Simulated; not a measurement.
This concerns the reaction energy. Reaction: LuH2 (fluorite) + 1/2 H2 (gas) → LuH3 (P-3c1). A negative value means that the right-hand side lies lower.

LuH3 (P-3c1), 24 atoms in the cell; this is a cell from a database of computed structures that this text hasn't matched to a measured one, k-point mesh 6×6×5 on the run's own vectors.
```
CELL_PARAMETERS angstrom
      6.12643     0.00000     0.00000
     -3.06322     5.30565     0.00000
      0.00000     0.00000     6.40761
ATOMIC_POSITIONS crystal
  Lu 0.66265 0.00000 0.25000
  Lu 0.33735 0.00000 0.75000
  Lu 0.00000 0.66265 0.25000
  Lu 0.00000 0.33735 0.75000
  Lu 0.33735 0.33735 0.25000
  Lu 0.66265 0.66265 0.75000
  H  0.32110 0.96783 0.40951
  H  0.67890 0.03217 0.59049
  H  0.03217 0.35327 0.40951
  H  0.96783 0.64673 0.59049
  H  0.64673 0.67890 0.40951
  H  0.35327 0.32110 0.59049
  H  0.96783 0.32110 0.09049
  H  0.03217 0.67890 0.90951
  H  0.35327 0.03217 0.09049
  H  0.64673 0.96783 0.90951
  H  0.67890 0.64673 0.09049
  H  0.32110 0.35327 0.90951
  H  0.00000 0.00000 0.25000
  H  0.00000 0.00000 0.75000
  H  0.66667 0.33333 0.31372
  H  0.33333 0.66667 0.68628
  H  0.33333 0.66667 0.18628
  H  0.66667 0.33333 0.81372
```

LuH2 (fluorite, Fm-3m), 3 atoms in the cell; this is a cell from a database of computed structures that this text hasn't matched to a measured one, k-point mesh 12×12×12 on the run's own vectors.
```
LuH2
1.0
    0.00000     2.50967     2.50967
    2.50967     0.00000     2.50967
    2.50967     2.50967     0.00000
Lu H
1 2
Direct
  0.00000   0.00000   0.00000
  0.25000   0.25000   0.25000
  0.75000   0.75000   0.75000
```

An isolated H2 molecule (singlet) in a box of 11 × 11 × 13 Å.

Computed with an electronic-structure code (plane waves, PAW), the program's default PAW set, cutoff 420 eV, 500 eV for r2SCAN. The structures are at rest with PBE; other levels are single points on them. Neutral cells; Fermi-Dirac smearing of at most 0.05 eV in the solids, energies taken to zero width. The lattices are those relaxed with PBE, so at other levels the solids can be strained, which adds to the spread. Larger cells are relaxed from a start prepared with the learned potential CHGNet, on a coarser mesh till forces fall under 0.03 eV/Å, which some starts already meet. A dispersion term (D3(BJ), or D4 for r2SCAN) was computed beside these levels and is taken off wherever the name lacks it. No zero-point or thermal terms. No structure search was made; lower ones may exist. The runs are scalar-relativistic, without spin-orbit coupling.

Task: What value does r2SCAN give?

Result: -0.46 eV, for LuH2 (fluorite) + 1/2 H2 (gas) → LuH3 (P-3c1).

Task: What do the other levels give, and how wide is the spread?

Result: 
| Functional | value (eV) | less r2SCAN |
|---|---|---|
| PBE | -0.32 | 0.14 |

The levels span 0.14 eV, from r2SCAN (-0.46) to PBE (-0.32).

The program is a code for electronic structure.
